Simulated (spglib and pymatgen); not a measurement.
Film: NdTl3, Pm-3m (No. 221), a = b = c = 4.7951 Å, α = β = γ = 90.00°.

Substrate: TiO2, P4₂/mnm (No. 136), a = b = 4.5998 Å, c = 2.9592 Å, α = β = γ = 90.00°; face (110).

Problem. Find a small coincidence cell for low-index faces of NdTl3 on TiO2 (110), and its misfit.

Solution. One answer among several that fit: lattice matching after Zur and McGill, cells up to 250 Å², about 3 % in length and 1 % in angle, strain as put on the film; geometry alone, chemistry at the interface ignored.

| film face | film meshes | substrate meshes | area (Å²) | side 1 (Å) | side 2 (Å) | angle (°) | strain 1 (%) | strain 2 (%) |
|---|---|---|---|---|---|---|---|---|
| (001) | 9 | 11 | 211.8 | 11.01 | 19.70 | 77.6 | +2.6 | -0.3 |
| (110) | none | – | – | – | – | – | – | – |
| (111) | none | – | – | – | – | – | – | – |
| (211) | 4 | 12 | 231.0 | 11.01 | 21.44 | 78.2 | +2.6 | -0.0 |

TiO2: Structure: Materials Project mp-2657, relaxed with DFT.

The structure is the DFT-relaxed one (GGA, GGA+U or r2SCAN) of Materials Project entry mp-569352. Worked out with spglib and pymatgen to 0.01 Å.
